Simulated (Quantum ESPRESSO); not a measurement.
Field gradients of Cs$_{2}$KSbCl$_{6}$ from a PBE PAW density (pw.x of a modified build of Quantum ESPRESSO, JTH datasets) with the all-electron reconstruction of Petrilli and co-workers, 25 Ha, k-mesh 4×4×4 through Γ:

```
CELL_PARAMETERS angstrom
      0.00000     5.69479     5.69479
      5.69479     0.00000     5.69479
      5.69479     5.69479     0.00000
ATOMIC_POSITIONS crystal
  K  0.50000 0.50000 0.50000
  Cs 0.75000 0.75000 0.75000
  Cs 0.25000 0.25000 0.25000
  Sb 0.00000 0.00000 0.00000
  Cl 0.76586 0.23414 0.23414
  Cl 0.23414 0.76586 0.76586
  Cl 0.23414 0.76586 0.23414
  Cl 0.76586 0.23414 0.76586
  Cl 0.23414 0.23414 0.76586
  Cl 0.76586 0.76586 0.23414
```
Geometry: a computed entry of the Materials Project; it was not checked against measured cells. It is Cs2KSbCl6 in Fm-3m; whether this form has been observed was not checked. Stability against distortions was not tested.

Vzz is the sum of three terms, each taken along its main axis: the smooth valence density, the ions (nucleus and frozen core) with the augmentation charges of all other spheres, and the all-electron minus smooth density in the atom's own sphere. The split hangs on the datasets.  Cores are frozen. Against all-electron runs on small test molecules, this scheme's |Vzz| missed by −3 to −9 % on Cl.

| site | smooth valence density | ions and other spheres | own sphere | Vzz (a.u.) |
|---|---|---|---|---|
| Cl (atoms 5, 6, 7, 8, 9, 10) | -0.096 | 0.173 | ___ | ___ |

What belongs in the gaps?


- Cl (atoms 5, 6, 7, 8, 9, 10), own sphere: 0.930
- Cl (atoms 5, 6, 7, 8, 9, 10), Vzz (a.u.): 1.007
